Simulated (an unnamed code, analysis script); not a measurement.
# Cr (Chromium): E(M) from dE/dM

For Cr (Chromium), rebuild E(M) from the holding fields alone, and find where a free run should settle.

Method: PBE, PAW set soft_1, in the unnamed code.

### 1. The structure

The structure is cubic, space group Im-3m (No. 229). The conventional cell has a = 2.884 Å, b = 2.884 Å, c = 2.884 Å, α = 90.00°, β = 90.00°, γ = 90.00°. Cr has 8 Cr at 2.50 Å nearest.

### 2. One of the runs

The input, input.yaml:

```yaml
crystal:
  lattice:
    - [-1.44195, 1.44195, 1.44195]
    - [1.44195, -1.44195, 1.44195]
    - [1.44195, 1.44195, -1.44195]
  atoms:
    - { symbol: Cr, position: [0.0, 0.0, 0.0], spin: 0.167 }
magnetization:
  spin_polarized: true
  initial_magnetization: 0.167
  spin_locking: { lock_magnetization: hard }
kpoints:
  mp_grid: { grid: [19, 19, 19] }
hamiltonian:
  xc: pbe
  pseudopotentials: { kind: paw, paw: { folder: soft_1 } }
scf:
  occupations: { method: fermi_dirac, width: 0.05 }
  max_iter: 120
  convergence: { dr2_threshold: 1.0e-08 }
  lower_state_search: "off"
basis:
  ecutwfc: 420.0
```

Launch:

```console
$ dft run input.yaml --threads 1 --pin off --max-ram 2560MiB --backend cpu --events-out ev --progress --plain --runs-dir out
```

Numbers of over 12 decimals in the logs are rounded to 6 here.

Output:

```text
Engine: dft, aarch64-unknown-linux-gnu
Pseudopotentials: kind: paw
Pseudopotential: Cr, paw, valence charge 14, recommended cutoff 420 eV (normal), soft_1/Cr.paw
Functional definition: PBE
  parameter kappa = 0.804
  parameter beta = 0.066725
  exchange = pbe_x(kappa = kappa, mu = beta*pi^2/3)
  correlation = pbe_c(beta = beta)
Crystal: 1 atoms, lattice volume = 11.993 Å³
[...]
E_nonlocal   = 41.709291
  E_hartree    = 524.033077
  E_xc         = -116.108646
  E_vxc        = -147.801415  (∫ρ·V_xc dr)
  E_paw        = -1218.174083  (= ΣΔE_a)
  E_vpaw       = -269.132069  (= ΣTr[D̂ρ^β])
  E_aug_tail   = 0.000887  (compensation charges beyond the density's cutoff)
  E_ewald      = -1780.769030
  E_smearing   = -0.006615  (= −TS)
  E_closure    = 0.000000  (closes the sum)
  Σ components = -3377.715168   (vs F -3377.715168, Δ=0.00e0)
[key lines of the parts left out:]
SCF converged after 9 iterations
Magnetization: 0.1670 μB (7.0835 up, 6.9165 down)
Free energy (F): -3377.715168 eV
Fermi energy:    18.600281 (↑ 18.754252, ↓ 18.446310) eV
```

The job ended after 5.3 s (1 thread of Arm Neoverse V1, shared host; peak memory 0.27 GiB).

### 3. The table

The runs differ in the fixed total moment M alone. Energies count from a run without spin. The field is B = (E_F↑ − E_F↓)/2μB.

| M (μB a cell) | E (meV a cell) | B (T) |
| --- | --- | --- |
| 0.167 | 13.91 | 2660 |
| 0.333 | 53.78 | 5711 |
| 0.5 | 120.50 | 7765 |
| 0.667 | ? | 8549 |
| 0.833 | 284.82 | 9161 |
| 1 | 376.39 | 9768 |
| 1.167 | 473.19 | 10230 |
| 1.333 | 573.06 | 10544 |
| 1.5 | 676.38 | 10837 |

Wanted: E at M = 0.667 μB.

### 4. The relation

Moving δN electrons from the down to the up channel costs (E_F↑ − E_F↓) δN and raises M by 2 μB δN, so dE/dM = (E_F↑ − E_F↓)/2μB = B, and one tesla is 0.05788 meV per μB. Between neighbours the trapezoid rule gives ΔE ≈ ½ (B₁ + B₂) ΔM × 0.05788:

| from M | to M | ΔE by the rule (meV) | ΔE of the runs (meV) |
| --- | --- | --- | --- |
| 0.167 | 0.333 | 40.22 | 39.87 |
| 0.333 | 0.5 | 65.14 | 66.72 |
| 0.5 | 0.667 | 78.85 | ? |
| 0.667 | 0.833 | 85.09 | ? |
| 0.833 | 1 | 91.49 | 91.56 |
| 1 | 1.167 | 96.65 | 96.80 |
| 1.167 | 1.333 | 99.80 | 99.87 |
| 1.333 | 1.5 | 103.34 | 103.32 |

So E(0.667) ≈ 120.50 + ½ × (7765 + 8549) × 0.167 × 0.05788 = 199.4 meV.

### 5. What came out

```json
{"predicted energy": "199 meV", "computed energy": "200 meV"}
```

In words: The rule predicts 199.4 meV, and the run gave 199.8 meV; the trapezoid rule takes B as linear between the points. The field is positive throughout, so E rises with M over the whole range and no moment in it is held without a field. Only parallel starts were used; spin–orbit coupling and spin fluctuations are left out. Energies are free energies at a smearing of 0.05 eV, and with partly filled levels differences shift, at times strongly, as the smearing goes to zero. In doubt: the program's search for lower states was switched off, so a lower magnetic state than those reached may exist.

[Logs and program files are shortened in this print: banners, set-up blocks, solver, clock and traceback lines can be left out without a mark of their own.]

[Logs are printed without paths, hosts, clocks, repeated set-up lines and the standing remarks that a program may print on its own settings, such as how far it seeks lower states.]

[Hosts, paths, dates, database ids (printed as entryN), source tags and the programs' standing remarks are cut or masked in the printed files.]
